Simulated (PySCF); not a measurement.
A structure optimised at B3LYP-D3(BJ)/def2-SVP, used in a PySCF frequency run:

```
N
C 1 1.2686
H 2 1.1115 1 122.58
C 1 1.4428 2 119.25 3 -3.64
H 4 1.1046 1 109.42 2 132.05
H 4 1.1118 5 107.64 1 124.21
C 2 1.5037 3 115.01 1 179.20
H 7 1.1062 2 107.56 3 70.83
H 7 1.1083 8 106.89 2 -115.58
N 7 1.4590 8 107.75 9 -125.56
H 10 1.0190 7 110.61 8 53.05
H 10 1.0204 11 106.50 7 -119.69
Si 4 1.9051 5 106.77 6 117.30
H 13 1.4895 4 110.54 5 59.37
H 13 1.4915 14 109.28 4 -120.52
H 13 1.4940 14 109.19 15 -119.23
```

Write its SMILES and formula.

NC/C=N/C[SiH3], C₃H₁₀N₂Si

What are its rotational constants (standard atomic weights)?

11.003, 0.95199, 0.92031 GHz
